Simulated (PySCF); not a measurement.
Gas-phase reaction: C₂H₆ + C₂H₄ → C₄H₁₀ (isobutane)

Method: PySCF energies (xtb for GFN2) plus ideal-gas RRHO corrections (1 bar). 'Table' is the NASA 1993 thermochemical table (part measured, part estimated). † marks an energy on the PBE0/def2-TZVP geometry and frequencies; other levels use their own. MP2 freezes the core. 6-31G* has spherical d functions here. All species are closed-shell singlets. B3LYP is the form with VWN-RPA correlation. MP2 isn't extrapolated to the basis-set limit; its ΔH°(298 K) is -123.0 kJ in def2-SVP and -114.7 kJ in def2-TZVPP. The harmonic model lacks anharmonicity and excited electronic states, which grow with temperature; levels with a mode under 35 cm⁻¹ are left out. Internal rotation in C₂H₆, C₄H₁₀ (isobutane) is treated as a harmonic vibration of one conformer, which makes the entropy rough.

| level | ΔH°(298 K), kJ | minus table | ΔG°(1600 K), kJ |
|---|---|---|---|
| table | -103.6 | - | 129.5 |
| B3LYP/def2-TZVP† | -77.4 | 26.2 | 157.4 |
| BLYP/def2-TZVP† | -60.7 | 42.9 | 174.1 |
| GFN2-xTB | -144.9 | -41.3 | 88.5 |
| HF/6-31G* | -89.8 | 13.8 | 150.0 |
| HF/def2-TZVP† | -72.7 | 30.9 | 162.1 |
| MP2/def2-SVP† | -123.0 | -19.4 | 111.9 |
| PBE/def2-SVP | -112.4 | -8.8 | 123.4 |
| PBE0/def2-TZVP | -109.4 | -5.8 | 125.4 |
| LDA/def2-TZVP† | -147.7 | -44.1 | 87.2 |
| ωB97M-V/def2-TZVP† | -106.2 | -2.6 | 128.6 |
| ωB97X-V/def2-TZVP† | -114.0 | -10.4 | 120.8 |
